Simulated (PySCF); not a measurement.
Gas-phase reaction: 4 SnH3Cl ⇌ 3 SnH4 + SnCl4

Method: PySCF energies (xtb for GFN2) plus ideal-gas RRHO corrections (1 bar). † marks an energy on the PBE0/def2-TZVP geometry and frequencies; other levels use their own. CCSD(T) freezes the core. All species are closed-shell singlets. B3LYP is the form with VWN-RPA correlation. Sn: scalar-relativistic def2 core potential, no spin-orbit coupling. SnH3Cl: computed as isolated molecules; such fragments, hydroxides, amides, oligomers or adducts are transient or little studied in the gas. CCSD(T) isn't extrapolated to the basis-set limit; its ΔH°(298 K) is 1.2 kJ in def2-SVP and 12.2 kJ in def2-TZVPP. The harmonic model lacks anharmonicity and excited electronic states, which grow with temperature; levels with a mode under 35 cm⁻¹ are left out. Soft modes under 120 cm⁻¹ make the harmonic entropy rough for SnCl4.

ΔH° and ΔS° at 298 K: B3LYP/def2-TZVP† 25 kJ, -51 J/K; CCSD(T)/def2-SVP† 1 kJ, -51 J/K; GFN2-xTB -9 kJ, -48 J/K.

### Question
With the heat capacities included, give log10 K (1 bar) at 800, 1200, 1600, 1800, 2500 K from B3LYP/def2-TZVP†, CCSD(T)/def2-SVP†, GFN2-xTB.

### Answer
```csv
T (K),B3LYP/def2-TZVP†,CCSD(T)/def2-SVP†,GFN2-xTB
800,-4.2,-2.7,-2.1
1200,-3.7,-2.6,-2.4
1600,-3.4,-2.6,-2.6
1800,-3.3,-2.6,-2.7
2500,-3.1,-2.6,-2.8
```
